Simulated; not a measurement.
CH4Ge, SMILES `[CH3][GeH]` (excited triplet) (charge 0, multiplicity 3). This triplet is an excited state, 1.08 eV above the relaxed singlet at the level frozen-core CCSD(T)/cc-pVTZ // B3LYP-D3(BJ)/def2-TZVP.

Level of theory: BLYP/cc-pVTZ // B3LYP-D3(BJ)/def2-TZVP.

Input for the program:
```yaml
crystal:
  periodic: [false, false, false]
  atoms:
    - { symbol: C, position_ang: [-0.652905, 0.020564, -0.007501] }
    - { symbol: Ge, position_ang: [1.201703, -0.67907, -0.241664] }
    - { symbol: H, position_ang: [-0.816653, 0.2454, 1.045854] }
    - { symbol: H, position_ang: [-1.364857, -0.734275, -0.333847] }
    - { symbol: H, position_ang: [-0.770867, 0.918994, -0.612407] }
    - { symbol: H, position_ang: [2.403579, 0.228388, 0.149565] }
basis:
  gaussian: { orbitals: cc-pVTZ }
hamiltonian:
  xc: blyp
magnetization:
  spin_polarized: true
  initial_magnetization: 2
```

Output:

```
Functional definition: BLYP
761 factors; their error is unknown
mean field evaluation 1: about -57610.4410 eV, gradient 4.7e1 eV
mean field evaluation 2: about -57582.9662 eV, gradient 7.3e1 eV
mean field evaluation 4: about -57620.2159 eV, gradient 4.3e0 eV
mean field evaluation 8: about -57620.3900 eV, gradient 1.2e-1 eV
mean field evaluation 16: about -57620.3800 eV, gradient 1.0e-4 eV
mean field -57620.38001591 eV, -2117.5099090885 hartree, gradient 2.0e-5 eV, S^2 2.001249; 0 other end points of the search recorded, 0 dependent functions left out
reference -57620.38031043 eV, -2117.5099199116 hartree; 22, 20 occupied and 107, 109 virtual orbitals, 761 factors
Total energy: -57620.38031043 eV, -2117.5099199116 hartree
```
